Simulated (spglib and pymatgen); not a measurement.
**Pr4(ErS2)11: a form to analyse**

Space group C2/m (No. 12); a = 39.176 Å, b = 3.948 Å, c = 11.363 Å, α = 90.00°, β = 91.42°, γ = 90.00°

```tsv
atom	site	symmetry	x	y	z
Pr	4i	m	0.1042	0.0000	0.0126
Pr	4i	m	0.3672	0.0000	0.3478
Er	4i	m	0.2980	0.5000	0.0578
Er	4i	m	0.4618	0.0000	0.2715
Er	4i	m	0.1577	0.5000	0.3019
Er	4i	m	0.2641	0.0000	0.3520
Er	4i	m	0.0693	0.0000	0.3599
Er	2a	2/m	0.0000	0.0000	0.0000
S	4i	m	0.0872	0.0000	0.7525
S	4i	m	0.1888	0.0000	0.6922
S	4i	m	0.2800	0.0000	0.5901
S	4i	m	0.4458	0.0000	0.4955
S	4i	m	0.1344	0.0000	0.4534
S	4i	m	0.0929	0.5000	0.2124
S	4i	m	0.4532	0.0000	0.0315
S	4i	m	0.3506	0.0000	0.0918
S	4i	m	0.1684	0.0000	0.1516
S	4i	m	0.0078	0.0000	0.2387
S	4i	m	0.2552	0.0000	0.1192
```

Primitive lattice vectors (Å):
```
19.5881  -1.9741   0.0000
19.5881   1.9741   0.0000
-0.2811   0.0000  11.3595
```

Question: Give the reciprocal lattice vectors (with 2π) and the volume of the Brillouin zone.

Answer: rows in 1/Å:
```
 0.1604  -1.5914   0.0040
 0.1604   1.5914   0.0040
 0.0000   0.0000   0.5531
```

Zone volume 0.2824 Å⁻³.

Question: Reduce the Γ-centred 6×6×2 Monkhorst–Pack mesh by symmetry and time reversal: how many points are left?

Answer: 26 of 72.

Structure: Materials Project mp-1196484, relaxed with DFT. Worked out with spglib and pymatgen to 0.01 Å.
